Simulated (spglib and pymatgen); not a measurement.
**V6O11 structure problem**

```cif
data_O22V12
_chemical_formula_sum 'V12 O22'
_space_group_name_H-M_alt 'P-1'
_space_group_IT_number 2
_space_group_name_Hall '-P 1'
_cell_length_a 5.45854
_cell_length_b 7.00389
_cell_length_c 9.59437
_cell_angle_alpha 89.959
_cell_angle_beta 79.544
_cell_angle_gamma 70.871
loop_
_space_group_symop_operation_xyz
  'x, y, z'
  '-x, -y, -z'
loop_
_atom_site_label
_atom_site_type_symbol
_atom_site_symmetry_multiplicity
_atom_site_Wyckoff_symbol
_atom_site_fract_x
_atom_site_fract_y
_atom_site_fract_z
_atom_site_occupancy
V1 V 2 i 0.22910 0.36350 0.41500 1
V2 V 2 i 0.67910 0.08340 0.24500 1
V3 V 2 i 0.77530 0.13560 0.58160 1
V4 V 2 i 0.30780 0.42660 0.75620 1
V5 V 2 i 0.17720 0.80200 0.06740 1
V6 V 2 i 0.17980 0.30190 0.06370 1
O1 O 2 i 0.86920 0.01960 0.39060 1
O2 O 2 i 0.35830 0.07630 0.34840 1
O3 O 2 i 0.09910 0.64400 0.47190 1
O4 O 2 i 0.05410 0.42320 0.24640 1
O5 O 2 i 0.78990 0.45700 0.03200 1
O6 O 2 i 0.18660 0.20060 0.85510 1
O7 O 2 i 0.41030 0.29940 0.57410 1
O8 O 2 i 0.33540 0.74160 0.21310 1
O9 O 2 i 0.00810 0.09670 0.10930 1
O10 O 2 i 0.56270 0.36560 0.29640 1
O11 O 2 i 0.51760 0.18090 0.06640 1
```

Task: List the strongest reflections for neutron radiation (λ = 1.5401 Å).

Result: Simulated powder pattern, neutron, λ = 1.5401 Å (kinematic, ideal powder, no thermal factors, coherent scattering alone; the 30 strongest lines at most, above 1 %, up to 2θ = 90°):

```json
[
 {"2θ (°)": "36.42", "d (Å)": "2.464", "I/Imax (%)": "25", "hkl": "(-1 0 3)"},
 {"2θ (°)": "37.09", "d (Å)": "2.421", "I/Imax (%)": "26", "hkl": "(1 -2 0)"},
 {"2θ (°)": "38.25", "d (Å)": "2.350", "I/Imax (%)": "48", "hkl": "(0 -2 3)"},
 {"2θ (°)": "39.14", "d (Å)": "2.299", "I/Imax (%)": "100", "hkl": "(222)"},
 {"2θ (°)": "41.48", "d (Å)": "2.174", "I/Imax (%)": "76", "hkl": "(014)"},
 {"2θ (°)": "41.54", "d (Å)": "2.171", "I/Imax (%)": "71", "hkl": "(2 -1 1)"},
 {"2θ (°)": "41.58", "d (Å)": "2.169", "I/Imax (%)": "74", "hkl": "(2 1 -2)"},
 {"2θ (°)": "42.55", "d (Å)": "2.122", "I/Imax (%)": "53", "hkl": "(1 -1 4)"},
 {"2θ (°)": "42.72", "d (Å)": "2.114", "I/Imax (%)": "71", "hkl": "(031)"},
 {"2θ (°)": "43.80", "d (Å)": "2.065", "I/Imax (%)": "50", "hkl": "(1 3 -2)"},
 {"2θ (°)": "54.84", "d (Å)": "1.672", "I/Imax (%)": "18", "hkl": "(205)"},
 {"2θ (°)": "65.21", "d (Å)": "1.429", "I/Imax (%)": "40", "hkl": "(-2 2 3)"},
 {"2θ (°)": "67.52", "d (Å)": "1.386", "I/Imax (%)": "37", "hkl": "(1 2 -6)"},
 {"2θ (°)": "68.82", "d (Å)": "1.363", "I/Imax (%)": "35", "hkl": "(1 -4 3)"},
 {"2θ (°)": "71.72", "d (Å)": "1.314", "I/Imax (%)": "21", "hkl": "(413)"},
 {"2θ (°)": "72.45", "d (Å)": "1.303", "I/Imax (%)": "24", "hkl": "(236)"},
 {"2θ (°)": "72.65", "d (Å)": "1.300", "I/Imax (%)": "22", "hkl": "(430)"},
 {"2θ (°)": "74.21", "d (Å)": "1.276", "I/Imax (%)": "24", "hkl": "(253)"},
 {"2θ (°)": "78.01", "d (Å)": "1.223", "I/Imax (%)": "30", "hkl": "(-4 0 1)"},
 {"2θ (°)": "79.50", "d (Å)": "1.204", "I/Imax (%)": "34", "hkl": "(045)"},
 {"2θ (°)": "79.98", "d (Å)": "1.198", "I/Imax (%)": "30", "hkl": "(108)"},
 {"2θ (°)": "80.46", "d (Å)": "1.192", "I/Imax (%)": "27", "hkl": "(3 -2 5)"},
 {"2θ (°)": "80.58", "d (Å)": "1.191", "I/Imax (%)": "20", "hkl": "(-1 1 7)"},
 {"2θ (°)": "80.71", "d (Å)": "1.189", "I/Imax (%)": "18", "hkl": "(3 1 -5)"},
 {"2θ (°)": "81.47", "d (Å)": "1.180", "I/Imax (%)": "18", "hkl": "(3 -3 1)"},
 {"2θ (°)": "81.84", "d (Å)": "1.176", "I/Imax (%)": "29", "hkl": "(3 4 -4)"},
 {"2θ (°)": "83.07", "d (Å)": "1.161", "I/Imax (%)": "19", "hkl": "(-1 5 1)"},
 {"2θ (°)": "83.79", "d (Å)": "1.153", "I/Imax (%)": "29", "hkl": "(1 6 -1)"},
 {"2θ (°)": "84.25", "d (Å)": "1.148", "I/Imax (%)": "28", "hkl": "(1 -3 7)"},
 {"2θ (°)": "85.97", "d (Å)": "1.129", "I/Imax (%)": "29", "hkl": "(1 5 -5)"}
]
```

Structure: Materials Project mp-30518, relaxed with DFT. Worked out with spglib and pymatgen to 0.01 Å.
